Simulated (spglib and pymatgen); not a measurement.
```cif
data_Mg3Pd3Y3
_chemical_formula_sum 'Y3 Mg3 Pd3'
_space_group_name_H-M_alt 'P-62m'
_space_group_IT_number 189
_space_group_name_Hall 'P -6 -2'
_cell_length_a 7.41203
_cell_length_b 7.41203
_cell_length_c 4.09334
_cell_angle_alpha 90.000
_cell_angle_beta 90.000
_cell_angle_gamma 120.000
loop_
_atom_site_label
_atom_site_type_symbol
_atom_site_symmetry_multiplicity
_atom_site_Wyckoff_symbol
_atom_site_fract_x
_atom_site_fract_y
_atom_site_fract_z
_atom_site_occupancy
Y1 Y 3 g 0.41181 0.41181 0.50000 1
Mg1 Mg 3 f 0.00000 0.24292 0.00000 1
Pd1 Pd 2 c 0.33333 0.66667 0.00000 1
Pd2 Pd 1 b 0.00000 0.00000 0.50000 1
```

Problem. Which lines does a powder of this crystal give with Co Kα radiation (λ = 1.79026 Å)?

Solution. Simulated powder pattern, Co Kα, λ = 1.79026 Å (kinematic, ideal powder, no thermal factors, no anomalous dispersion; the 30 strongest lines at most, above 1 %, up to 2θ = 90°):

| 2θ (°) | I/Imax (%) | hkl |
|---|---|---|
| 16.03 | 3.5 | (1 0 -1 0) |
| 25.26 | 2.3 | (0001) |
| 27.95 | 44 | (1 1 -2 0) |
| 30.06 | 23 | (1 0 -1 1) |
| 32.39 | 12 | (2 0 -2 0) |
| 38.03 | 67 | (1 1 -2 1) |
| 41.51 | 100 | (2 0 -2 1) |
| 43.30 | 18 | (2 1 -3 0) |
| 49.46 | 36 | (3 0 -3 0) |
| 50.79 | 34 | (2 1 -3 1) |
| 51.87 | 23 | (0002) |
| 57.77 | 13 | (2 2 -4 0) |
| 59.95 | 10 | (1 1 -2 2) |
| 60.37 | 10 | (3 1 -4 0) |
| 62.49 | 3.7 | (2 0 -2 2) |
| 64.05 | 1.6 | (2 2 -4 1) |
| 66.50 | 15 | (3 1 -4 1) |
| 69.81 | 8.6 | (2 1 -3 2) |
| 73.62 | 1.6 | (4 0 -4 1) |
| 74.49 | 21 | (3 0 -3 2) |
| 74.87 | 1.3 | (3 2 -5 0) |
| 79.44 | 8.6 | (4 1 -5 0) |
| 80.48 | 25 | (3 2 -5 1) |
| 81.33 | 9.6 | (2 2 -4 2) |
| 83.58 | 8.4 | (3 1 -4 2) |
| 84.24 | 1.2 | (1 0 -1 3) |
| 84.97 | 5.8 | (4 1 -5 1) |
| 88.41 | 3.1 | (5 0 -5 0) |
| 88.71 | 6.3 | (1 1 -2 3) |

Coordinates from mp-12696 of the Materials Project (computed, not measured). (spglib and pymatgen; tolerance 0.01 Å.)
